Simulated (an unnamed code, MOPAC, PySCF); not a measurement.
Molecule: C₂H₂Cl₂, charge 0, multiplicity 1. SMILES: C(Cl)(Cl)=C
Geometry: optimised at B3LYP-D3(BJ)/def2-TZVP (unnamed code).

Unscaled harmonic wavenumbers (cm⁻¹) in rising order, each level at the stationary point that it reaches from this structure (no distance between atoms moves by over 0.3 Å); the order of modes can differ between levels, and a negative number is imaginary. B3LYP-D3(BJ)/def2-TZVP (PySCF, at the structure above): 298, 380, 478, 599, 697, 769, 902, 1102, 1408, 1663, 3172, 3266.

AM1 (MOPAC): 322, 373, 499, 592, 688, 859, 1040, 1129, 1396, 1798, 3171, 3206. Zero-point energy 21.5 against 21.1 kcal/mol; where all levels lie over 400 cm⁻¹, the wavenumbers are on average 1.037 times those of B3LYP-D3(BJ)/def2-TZVP.

PM3 (MOPAC): 285, 349, 462, 571, 607, 686, 1012, 1023, 1292, 1797, 3139, 3145. Zero-point energy 20.5 against 21.1 kcal/mol; where all levels lie over 400 cm⁻¹, the wavenumbers are on average 0.968 times those of B3LYP-D3(BJ)/def2-TZVP.

B3LYP/6-31G* (unnamed code): 299, 379, 470, 596, 697, 773, 891, 1104, 1423, 1685, 3197, 3290. Zero-point energy 21.2 against 21.1 kcal/mol; where all levels lie over 400 cm⁻¹, the wavenumbers are on average 1.001 times those of B3LYP-D3(BJ)/def2-TZVP.
